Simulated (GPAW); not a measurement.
**One base run on MgTe (F-43m, 2 atoms in the cell) and variants with one or two settings moved**

```
CELL_PARAMETERS angstrom
      0.00000     3.23200     3.23200
      3.23200     0.00000     3.23200
      3.23200     3.23200     0.00000
ATOMIC_POSITIONS crystal
  Mg 0.00000 0.00000 0.00000
  Te 0.75000 0.75000 0.75000
```

Base run A: LDA (Perdew-Wang 92), LCAO dzp, GPAW PAW datasets LDA (gpaw-data 1.0.1) (GPAW), self-consistent single point.

Its settings: mode = lcao; h = 0.18 Å; basis = dzp; xc = LDA; kpts = 5 5 5; mesh shift (steps) = 0 0 0; occupations.name = methfessel-paxton; occupations.width = 0.05 eV; occupations.order = 0; convergence.forces = 0.001 eV/Å; symmetry.symmorphic = false; symmetry.tolerance = 0.0005; maxiter = 120.

The starting cell comes from a database of computed structures (which also holds hypothetical and non-ambient phases and stackings), without a prior relaxation at this level. Spin-orbit coupling is off. Values carry the incompleteness of an atom-centred basis.

ΔF is the free energy per atom less that of run A. 

```json
[
 {"run": "A", "change": "base", "ΔF (meV/atom)": "0.00", "gap on the mesh (eV)": "2.087", "k-points": "10"},
 {"run": "B", "change": "kpts: 5 5 5 → 4 4 4; kpts_shift: 0 0 0 → 0.5 0.5 0.5", "ΔF (meV/atom)": "-3.4", "gap on the mesh (eV)": "2.855", "k-points": "10"},
 {"run": "C", "change": "nbands: default → -2", "ΔF (meV/atom)": "0.00", "gap on the mesh (eV)": "2.087", "k-points": "10"},
 {"run": "D", "change": "kpts: 5 5 5 → 4 4 4", "ΔF (meV/atom)": "12.7", "gap on the mesh (eV)": "2.079", "k-points": "8"},
 {"run": "E", "change": "mixer.beta: default → 0.05; mixer.weight: default → 200", "ΔF (meV/atom)": "0.00", "gap on the mesh (eV)": "2.087", "k-points": "10"},
 {"run": "F", "change": "symmetry.symmorphic: false → default", "ΔF (meV/atom)": "0.00", "gap on the mesh (eV)": "2.087", "k-points": "10"},
 {"run": "G", "change": "h: 0.18 Å → 0.3 Å", "ΔF (meV/atom)": "249.8", "gap on the mesh (eV)": "2.113", "k-points": "10"}
]
```

Run G against A: The free energy rises by 250 meV/atom and the gap on the mesh goes from 2.087 to 2.113 eV.

Run D against A: The free energy goes up by 12.7 meV/atom and the gap on the mesh hardly changes (2.087 to 2.079 eV).
